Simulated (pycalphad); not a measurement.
Source of the numbers: pycalphad with the COST 507 light-alloy database (1999); pressure 1 atm. These are 1990s assessments: newer ones move some temperatures and phases. Kinetics are ignored, which matters at the lower temperatures.

Molar enthalpy of Mo-1.76Ti (at.%) in equilibrium (SER reference):

```json
[
 {"T (°C)": "2827", "H (kJ/mol)": "135.35", "phases": "liquid"},
 {"T (°C)": "2752", "H (kJ/mol)": "132.15", "phases": "liquid"},
 {"T (°C)": "2677", "H (kJ/mol)": "128.94", "phases": "liquid"},
 {"T (°C)": "2602", "H (kJ/mol)": "88.57", "phases": "bcc"},
 {"T (°C)": "2527", "H (kJ/mol)": "84.70", "phases": "bcc"},
 {"T (°C)": "2377", "H (kJ/mol)": "77.37", "phases": "bcc"},
 {"T (°C)": "2227", "H (kJ/mol)": "70.54", "phases": "bcc"},
 {"T (°C)": "2077", "H (kJ/mol)": "64.13", "phases": "bcc"},
 {"T (°C)": "1927", "H (kJ/mol)": "58.11", "phases": "bcc"},
 {"T (°C)": "1777", "H (kJ/mol)": "52.41", "phases": "bcc"},
 {"T (°C)": "1627", "H (kJ/mol)": "47.01", "phases": "bcc"},
 {"T (°C)": "1477", "H (kJ/mol)": "41.85", "phases": "bcc"},
 {"T (°C)": "1327", "H (kJ/mol)": "36.91", "phases": "bcc"},
 {"T (°C)": "1177", "H (kJ/mol)": "32.16", "phases": "bcc"},
 {"T (°C)": "1027", "H (kJ/mol)": "27.56", "phases": "bcc"},
 {"T (°C)": "877", "H (kJ/mol)": "23.11", "phases": "bcc"},
 {"T (°C)": "727", "H (kJ/mol)": "18.78", "phases": "bcc"},
 {"T (°C)": "577", "H (kJ/mol)": "14.56", "phases": "bcc"},
 {"T (°C)": "427", "H (kJ/mol)": "10.45", "phases": "bcc"},
 {"T (°C)": "277", "H (kJ/mol)": "6.46", "phases": "bcc"}
]
```

Cooling from 2677 °C to 2602 °C, across the freezing range, releases 40.4 kJ/mol, or 425 J/g. The slope is 43 J/(mol K) in the liquid and 52 J/(mol K) just below the solidus, where it includes any heat of precipitation. Liquidus 2611 °C, solidus 2603 °C. Changes were sought between steps of 75 K, so a narrower field can be missed.
